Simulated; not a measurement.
Breaking a bond: SiF, doublet.

Computed with: UKS-PBE = unnamed code with unrestricted PBE/cc-pVQZ; UKS-B3LYP = unrestricted B3LYP/cc-pVQZ; UCCSD(T) = CCSD(T) on UHF/cc-pVQZ, frozen core.

Energies relative to the lowest point of each curve near equilibrium, in kcal/mol; the last columns give the difference from UCCSD(T):

```json
[
 {"R / Å": "1.29", "UKS-PBE": "77.4", "UKS-B3LYP": "73.9", "UCCSD(T)": "73.3", "UKS-PBE − UCCSD(T)": "4.1", "UKS-B3LYP − UCCSD(T)": "0.7"},
 {"R / Å": "1.38", "UKS-PBE": "34.0", "UKS-B3LYP": "31.5", "UCCSD(T)": "30.7", "UKS-PBE − UCCSD(T)": "3.3", "UKS-B3LYP − UCCSD(T)": "0.8"},
 {"R / Å": "1.45", "UKS-PBE": "15.2", "UKS-B3LYP": "13.4", "UCCSD(T)": "12.8", "UKS-PBE − UCCSD(T)": "2.4", "UKS-B3LYP − UCCSD(T)": "0.7"},
 {"R / Å": "1.49", "UKS-PBE": "8.5", "UKS-B3LYP": "7.2", "UCCSD(T)": "6.6", "UKS-PBE − UCCSD(T)": "1.9", "UKS-B3LYP − UCCSD(T)": "0.5"},
 {"R / Å": "1.57", "UKS-PBE": "1.4", "UKS-B3LYP": "0.9", "UCCSD(T)": "0.6", "UKS-PBE − UCCSD(T)": "0.7", "UKS-B3LYP − UCCSD(T)": "0.2"},
 {"R / Å": "1.61", "UKS-PBE": "0.2", "UKS-B3LYP": "0.0", "UCCSD(T)": "0.0", "UKS-PBE − UCCSD(T)": "0.2", "UKS-B3LYP − UCCSD(T)": "0.0"},
 {"R / Å": "1.64", "UKS-PBE": "0.0", "UKS-B3LYP": "0.1", "UCCSD(T)": "0.3", "UKS-PBE − UCCSD(T)": "-0.3", "UKS-B3LYP − UCCSD(T)": "-0.2"},
 {"R / Å": "1.69", "UKS-PBE": "0.9", "UKS-B3LYP": "1.4", "UCCSD(T)": "1.9", "UKS-PBE − UCCSD(T)": "-1.0", "UKS-B3LYP − UCCSD(T)": "-0.5"},
 {"R / Å": "1.79", "UKS-PBE": "5.7", "UKS-B3LYP": "7.1", "UCCSD(T)": "8.2", "UKS-PBE − UCCSD(T)": "-2.4", "UKS-B3LYP − UCCSD(T)": "-1.1"},
 {"R / Å": "1.86", "UKS-PBE": "10.7", "UKS-B3LYP": "12.5", "UCCSD(T)": "14.1", "UKS-PBE − UCCSD(T)": "-3.4", "UKS-B3LYP − UCCSD(T)": "-1.6"},
 {"R / Å": "2.03", "UKS-PBE": "25.3", "UKS-B3LYP": "28.1", "UCCSD(T)": "30.9", "UKS-PBE − UCCSD(T)": "-5.5", "UKS-B3LYP − UCCSD(T)": "-2.8"},
 {"R / Å": "2.16", "UKS-PBE": "37.2", "UKS-B3LYP": "40.6", "UCCSD(T)": "44.2", "UKS-PBE − UCCSD(T)": "-7.0", "UKS-B3LYP − UCCSD(T)": "-3.6"},
 {"R / Å": "2.44", "UKS-PBE": "61.3", "UKS-B3LYP": "65.8", "UCCSD(T)": "71.1", "UKS-PBE − UCCSD(T)": "-9.7", "UKS-B3LYP − UCCSD(T)": "-5.3"},
 {"R / Å": "2.69", "UKS-PBE": "79.4", "UKS-B3LYP": "84.8", "UCCSD(T)": "94.3", "UKS-PBE − UCCSD(T)": "-14.9", "UKS-B3LYP − UCCSD(T)": "-9.5"},
 {"R / Å": "2.90", "UKS-PBE": "91.6", "UKS-B3LYP": "97.6", "UCCSD(T)": "109.3", "UKS-PBE − UCCSD(T)": "-17.7", "UKS-B3LYP − UCCSD(T)": "-11.7"},
 {"R / Å": "3.20", "UKS-PBE": "104.3", "UKS-B3LYP": "109.9", "UCCSD(T)": "125.3", "UKS-PBE − UCCSD(T)": "-20.9", "UKS-B3LYP − UCCSD(T)": "-15.4"},
 {"R / Å": "3.58", "UKS-PBE": "114.6", "UKS-B3LYP": "119.1", "UCCSD(T)": "134.9", "UKS-PBE − UCCSD(T)": "-20.3", "UKS-B3LYP − UCCSD(T)": "-15.8"},
 {"R / Å": "3.93", "UKS-PBE": "120.1", "UKS-B3LYP": "124.2", "UCCSD(T)": "137.6", "UKS-PBE − UCCSD(T)": "-17.5", "UKS-B3LYP − UCCSD(T)": "-13.4"},
 {"R / Å": "4.37", "UKS-PBE": "124.0", "UKS-B3LYP": "128.2", "UCCSD(T)": "138.8", "UKS-PBE − UCCSD(T)": "-14.8", "UKS-B3LYP − UCCSD(T)": "-10.6"},
 {"R / Å": "4.78", "UKS-PBE": "126.1", "UKS-B3LYP": "130.5", "UCCSD(T)": "138.9", "UKS-PBE − UCCSD(T)": "-12.8", "UKS-B3LYP − UCCSD(T)": "-8.4"},
 {"R / Å": "5.66", "UKS-PBE": "128.4", "UKS-B3LYP": "133.0", "UCCSD(T)": "139.0", "UKS-PBE − UCCSD(T)": "-10.6", "UKS-B3LYP − UCCSD(T)": "-6.0"},
 {"R / Å": "6.44", "UKS-PBE": "129.4", "UKS-B3LYP": "133.9", "UCCSD(T)": "139.0", "UKS-PBE − UCCSD(T)": "-9.6", "UKS-B3LYP − UCCSD(T)": "-5.1"}
]
```

UKS-PBE is furthest from UCCSD(T) at 3.20 (-20.9 kcal/mol, below); its mean absolute difference over the points is 8.2 kcal/mol.

UKS-B3LYP is furthest from UCCSD(T) at 3.58 (-15.8 kcal/mol, below); its mean absolute difference over the points is 5.2 kcal/mol.

The unrestricted determinant behind UKS-PBE is spin-contaminated at 3.20 to 6.44 Å (<S²> up to 1.5, against 0.75 for a pure doublet). The unrestricted determinant behind UKS-B3LYP is spin-contaminated at 2.90 to 6.44 Å (<S²> up to 1.5, against 0.75 for a pure doublet). The unrestricted determinant behind UCCSD(T) is spin-contaminated at 2.69 to 6.44 Å (<S²> up to 1.8, against 0.75 for a pure doublet).
